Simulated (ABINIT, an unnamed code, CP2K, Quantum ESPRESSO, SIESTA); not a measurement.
## One structure in several programs: Ba₂Hg (P1, 3 atoms in the cell)

Self-consistent single point, at a second geometry (lattice scaled by 0.98). First geometry:

```xyz
3
Lattice="-2.1141 2.1141 7.6805 2.1141 -2.1141 7.6805 2.1141 2.1141 -7.6805" Properties=species:S:1:pos:R:3 pbc="T T T"
Ba     0.0115    -0.0146     5.6780
Ba     0.0123    -0.0133     9.6846
Hg    -0.0238     0.0279    -0.0017
```

Shared settings, as the unnamed code writes them: kpoints.mp_grid.grid = 4 4 6; scf.occupations.method = fermi_dirac; scf.occupations.width = 0.1 eV. Potentials and cutoffs stand in the table.

```csv
code,model,ΔF from the first geometry (meV/atom),pressure (GPa),largest force (eV/Å),cutoff
ABINIT,"PBEsol, PAW (JTH v2.0 PBE PAW, files made for PBE)",-11.0,-0.13,0.107,21 Ha
SIESTA,"GGA PBEsol, numerical atomic orbitals TZP, PseudoDojo PBEsol standard norm-conserving potentials (rewritten from UPF to PSML)",82.0,5.99,1.675,grid 400 Ry
CP2K,"PBEsol, GPW, DZVP-MOLOPT-SR-GTH basis, GTH-PBE potentials (GTH_POTENTIALS)",-9.0,0.06,0.163,grid 500 Ry
Quantum ESPRESSO,"PBEsol, GBRV 1.5 ultrasoft (PBESOL) pseudopotentials",-12.4,-0.25,0.110,40 Ry
unnamed code,"PBEsol, PAW files made with PBE",-13.8,-0.31,0.125,420 eV
```

Size of the force on each atom (eV/Å): Sizes of forces hide their directions.

```tsv
code	Ba1	Ba2	Hg3
ABINIT	0.090	0.094	0.107
SIESTA	1.675	1.669	0.173
CP2K	0.158	0.163	0.119
Quantum ESPRESSO	0.106	0.110	0.104
unnamed code	0.121	0.125	0.102
```

On the unnamed code's run: spin-orbit coupling is off.

The spread over the programs that give each value: ΔF from the first geometry within 95.8 meV/atom; pressure within 6.30 GPa; largest force within 1.568 eV/Å.

SIESTA and CP2K use small atom-centred bases, whose incompleteness enters pressures, forces and empty levels differently from a plane-wave cutoff. The unnamed code's pressure is given at a fixed set of plane waves, as the other plane-wave codes print theirs. In the pressure, SIESTA (by 6.24) lies more than 1 GPa from the median of the plane-wave programs. In the force vectors, SIESTA (by 1.766) lies more than 0.08 eV/Å from the median of the plane-wave programs.

The starting cell comes from a database of computed structures (which also holds hypothetical and non-ambient phases and stackings), without a prior relaxation at this level. Its atoms were displaced at random from the sites of space group no. 139. For this run, on top of that: lattice scaled by 0.98.

Left out of this page: GPAW (unsound by tests on forces, stress, charge or solver warnings).

Keys are those of the unnamed code.
